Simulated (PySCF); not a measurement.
Gas-phase reaction: 2 InCl₂ + 3 InF₃ ⇌ 4 ClF + 5 InF

Computed with PySCF and rigid-rotor harmonic-oscillator thermochemistry at 1 bar. † marks an energy on the PBE0/def2-TZVP geometry and frequencies; other levels use their own. MP2 and CCSD(T) freeze the core. Open shells (unrestricted): InCl₂ (multiplicity 2); the rest are closed-shell singlets. In: scalar-relativistic def2 core potential, no spin-orbit coupling. InCl₂: computed as isolated molecules; such fragments, hydroxides, amides, oligomers or adducts are transient or little studied in the gas. MP2 isn't extrapolated to the basis-set limit; its ΔH°(298 K) is 1429.9 kJ in def2-SVP and 1227.6 kJ in def2-TZVPP. CCSD(T) isn't extrapolated to the basis-set limit; its ΔH°(298 K) is 1264.3 kJ in def2-SVP and 1182.4 kJ in def2-TZVPP. The harmonic model lacks anharmonicity and excited electronic states, which grow with temperature; levels with a mode under 35 cm⁻¹ are left out. Soft modes under 120 cm⁻¹ make the harmonic entropy rough for InCl₂.

| level | ΔE electronic, kJ | ΔH°(298 K), kJ | ΔS°(298 K), J/K | ΔG°(1800 K), kJ |
|---|---|---|---|---|
| CCSD(T)/def2-SVP† | 1274 | 1264 | 494 | 422 |
| MP2/def2-SVP† | 1440 | 1430 | 494 | 588 |
| MP2/def2-TZVPP† | 1237 | 1228 | 494 | 386 |
| PBE0/def2-TZVP | 1169 | 1159 | 494 | 318 |
| ωB97X-V/def2-TZVP† | 1225 | 1215 | 494 | 373 |
ΔH° is lowest at PBE0/def2-TZVP and highest at MP2/def2-SVP†. No reference value is set beside these.
